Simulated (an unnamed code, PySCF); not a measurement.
Potential energy curve for GaH, singlet.

UHF/3-21G = unrestricted Hartree-Fock/3-21G (PySCF 2.14.0); RMP2 = MP2 on RHF/cc-pVTZ, cores with 3d frozen in the unnamed code; RCCSD(T) = CCSD(T) on RHF/cc-pVTZ, cores with 3d frozen (unnamed code); CASSCF(4,5)/cc-pVTZ (unnamed code); UCCSD = CCSD on UHF/cc-pVTZ, cores with 3d frozen in the unnamed code.

Energies are in mEh, each relative to the lowest point of its own curve near equilibrium.

| R / Å | UHF/3-21G | RMP2 | RCCSD(T) | CASSCF(4,5) | UCCSD |
|---|---|---|---|---|---|
| 1.27 | 51.3 | 55.8 | 56.7 | 57.8 | 56.7 |
| 1.34 | 31.9 | 34.2 | 35.0 | 36.0 | 35.0 |
| 1.44 | 14.1 | 14.5 | 15.2 | 16.0 | 15.1 |
| 1.50 | 7.5 | 7.4 | 7.9 | 8.6 | 7.9 |
| 1.57 | 2.7 | 2.5 | 2.8 | 3.3 | 2.8 |
| 1.64 | 0.4 | 0.3 | 0.4 | 0.6 | 0.4 |
| 1.68 | 0.0 | 0.0 | 0.0 | 0.0 | 0.0 |
| 1.75 | 0.6 | 0.9 | 0.6 | 0.2 | 0.6 |
| 1.79 | 1.6 | 2.0 | 1.6 | 1.0 | 1.6 |
| 1.82 | 2.7 | 3.1 | 2.5 | 1.8 | 2.6 |
| 1.92 | 7.4 | 7.9 | 6.9 | 5.5 | 7.0 |
| 2.09 | 18.6 | 18.8 | 16.9 | 14.4 | 17.2 |
| 2.27 | 32.8 | 32.2 | 29.1 | 25.4 | 29.6 |
| 2.54 | 51.5 | 52.9 | 47.6 | 42.1 | 49.0 |
| 2.73 | 59.6 | 66.9 | 59.6 | 52.9 | 61.9 |
| 3.00 | 66.8 | 85.1 | 74.2 | 66.3 | 77.8 |
| 3.37 | 71.9 | 106.4 | 88.9 | 80.4 | 93.5 |
| 3.65 | 73.8 | 119.8 | 95.4 | 87.6 | 100.4 |
| 4.19 | 75.5 | 139.3 | — | 95.1 | 105.6 |
| 4.60 | 76.0 | 149.1 | — | — | 106.6 |
| 5.04 | 76.2 | 155.1 | — | — | 107.0 |
| 5.91 | 76.4 | 156.0 | — | — | 107.2 |
| 6.68 | 76.4 | 148.8 | — | — | 107.2 |

At the longest distance, 6.68 Å, RMP2 lies highest above its minimum (148.8 mEh) and UHF/3-21G lowest (76.4 mEh).

The RMP2 curve passes through a maximum at 5.91 Å and then falls by 7.2 mEh up to the last usable point.

A dash means that the run gave no value there, or that the column was ended at a point which the program doubted or which failed a test of continuity chosen for this set; such a test can also cut sound points.

The unrestricted determinant behind UHF/3-21G is spin-contaminated at 1.27 to 1.34, 2.54 to 6.68 Å (<S²> up to 1.0, against 0.00 for a pure singlet). The restricted form behind RMP2 keeps the bonding electrons paired and can't separate into open-shell fragments. The T1 diagnostic of CCSD on the restricted reference of RMP2, RCCSD(T) exceeds 0.045 at 3.00 to 6.68 Å. The unrestricted determinant behind UCCSD is spin-contaminated at 1.27 to 1.50, 2.54 to 6.68 Å (<S²> up to 1.0, against 0.00 for a pure singlet).
